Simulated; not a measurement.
Related cells compared by their Bader charge of Sn.

Cell A: Nb2SnC (P6₃/mmc), 8 atoms in the cell, a perfect crystal on lattice vectors that match the other cells'; this is a cell from a database of computed structures that this text hasn't matched to a measured one; spin state with PBE: run without spin, k-point mesh 16×16×4 on the run's own vectors.

Cell B: a slab of Nb2SnC (P6₃/mmc) cut along (0001), 16 atoms, hexagonal cell of 3.26 Å (9.2 Å²), symmetry P3m1, 25.6 Å thick under 16 Å of vacuum, in-plane vectors held at the crystal's; planes from bottom to top: (Sn | Nb | C | Nb) × 4, its two faces unlike (dipole correction applied); all atoms within 0.5 Å of the crystal's sites, so no reconstruction; the host is a cell from a database of computed structures that this text hasn't matched to a measured one; spin state with PBE: run without spin, k-point mesh 16×16×1.
```
CELL_PARAMETERS angstrom
      3.26422     0.00000     0.00000
     -1.63211     2.82690     0.00000
      0.00000     0.00000    41.50309
ATOMIC_POSITIONS crystal
  Nb 0.33333 0.66667 0.80622
  Nb 0.66667 0.33333 0.41698
  Nb 0.66667 0.33333 0.30465
  Nb 0.33333 0.66667 0.24915
  Sn 0.33333 0.66667 0.36081
  Sn 0.66667 0.33333 0.18848
  C  0.00000 0.00000 0.78030
  C  0.00000 0.00000 0.27646
  Nb 0.33333 0.66667 0.47213
  Nb 0.66667 0.33333 0.75176
  Nb 0.66667 0.33333 0.63963
  Nb 0.33333 0.66667 0.58455
  Sn 0.33333 0.66667 0.69566
  Sn 0.66667 0.33333 0.52831
  C  0.00000 0.00000 0.44456
  C  0.00000 0.00000 0.61211
```

All numbers come from an electronic-structure code, plane waves with PAW, the program's default PAW set, cutoff 420 eV. The structures are at rest with PBE, within the held lattices. Neutral cells; Fermi-Dirac smearing of at most 0.10 eV in the solids, energies taken to zero width. Cells are local rest points, mostly with their start's symmetry. Spin-orbit coupling is left out. Values are for these cell sizes. A dispersion term ran beside these levels; it doesn't touch the electrons. Electrons of density maxima off the nuclei are shared among the atoms. Mean over the atoms, with the range where they differ; positive means electrons lost.

### Question
Give the Bader charge of Sn (e) at the level PBE, cell by cell.

### Answer
```csv
system,PBE
A,-0.57
B,-0.48 (-0.57 to -0.21)
```

With PBE the value of B exceeds that of A by 0.09 e.
